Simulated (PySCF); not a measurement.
Gas-phase reaction: 2 HPO2 + H2O ⇌ 2 PH2 + 5 O

Computed with PySCF and rigid-rotor harmonic-oscillator thermochemistry at 1 bar. † marks an energy on the PBE0/def2-TZVP geometry and frequencies; other levels use their own. CCSD(T) freezes the core. 6-31G* has spherical d functions here. Open shells (unrestricted): PH2 (multiplicity 2), O (multiplicity 3, electronic degeneracy 9); the rest are closed-shell singlets. Spin-orbit splitting is ignored; it lowers the true energy and changes the entropy of O. B3LYP is the form with VWN-RPA correlation. HPO2, PH2: computed as isolated molecules; such fragments, hydroxides, amides, oligomers or adducts are transient or little studied in the gas. CCSD(T) isn't extrapolated to the basis-set limit; its ΔH°(298 K) is 2262.5 kJ in def2-SVP and 2537.9 kJ in def2-TZVPP. The harmonic model lacks anharmonicity and excited electronic states, which grow with temperature; levels with a mode under 35 cm⁻¹ are left out. Internal rotation in HPO2 is treated as a harmonic vibration of one conformer, which makes the entropy rough.

ΔH° and ΔS° at 298 K: B3LYP/6-31G* 2411 kJ, 520 J/K; B3LYP/def2-TZVP† 2573 kJ, 522 J/K; BLYP/def2-TZVP† 2670 kJ, 522 J/K; CCSD(T)/def2-SVP† 2263 kJ, 522 J/K.

Task: With the heat capacities included, give log10 K (1 bar) at 800, 1000, 1200, 1400, 1800 K from B3LYP/6-31G*, B3LYP/def2-TZVP†, BLYP/def2-TZVP†, CCSD(T)/def2-SVP†.

Result: 
```csv
T (K),B3LYP/6-31G*,B3LYP/def2-TZVP†,BLYP/def2-TZVP†,CCSD(T)/def2-SVP†
800,-129.7,-140.1,-146.5,-119.9
1000,-98.0,-106.4,-111.4,-90.2
1200,-76.9,-83.8,-88.0,-70.3
1400,-61.8,-67.7,-71.3,-56.1
1800,-41.6,-46.2,-49.0,-37.2
```
